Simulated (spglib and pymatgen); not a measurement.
```cif
data_B16Dy4Re4
_chemical_formula_sum 'Dy4 Re4 B16'
_space_group_name_H-M_alt 'Pbam'
_space_group_IT_number 55
_space_group_name_Hall '-P 2 2ab'
_cell_length_a 5.97216
_cell_length_b 11.56085
_cell_length_c 3.62165
_cell_angle_alpha 90.000
_cell_angle_beta 90.000
_cell_angle_gamma 90.000
loop_
_atom_site_label
_atom_site_type_symbol
_atom_site_symmetry_multiplicity
_atom_site_Wyckoff_symbol
_atom_site_fract_x
_atom_site_fract_y
_atom_site_fract_z
_atom_site_occupancy
Dy1 Dy 4 g 0.12601 0.15030 0.00000 1
Re1 Re 4 g 0.13257 0.41256 0.00000 1
B1 B 4 h 0.28736 0.31530 0.50000 1
B2 B 4 h 0.36376 0.46857 0.50000 1
B3 B 4 h 0.38626 0.04716 0.50000 1
B4 B 4 h 0.47743 0.19198 0.50000 1
```

Problem. Decompose the zone-centre vibrations into irreducible representations and say which are IR or Raman active.

Solution. Point group mmm, 24 atoms in the primitive cell, 72 modes. Γ = 12Ag + 12B1g + 6B2g + 6B3g + 6Au + 6B1u + 12B2u + 12B3u. Acoustic: B1u + B2u + B3u. IR active: 5B1u + 11B2u + 11B3u. Raman active: 12Ag + 12B1g + 6B2g + 6B3g. Silent: 6Au. (Labels as in phonopy's character tables, standard setting.)

The structure is the DFT-relaxed one (GGA, GGA+U or r2SCAN) of Materials Project entry mp-1190368. (spglib and pymatgen; tolerance 0.01 Å.)
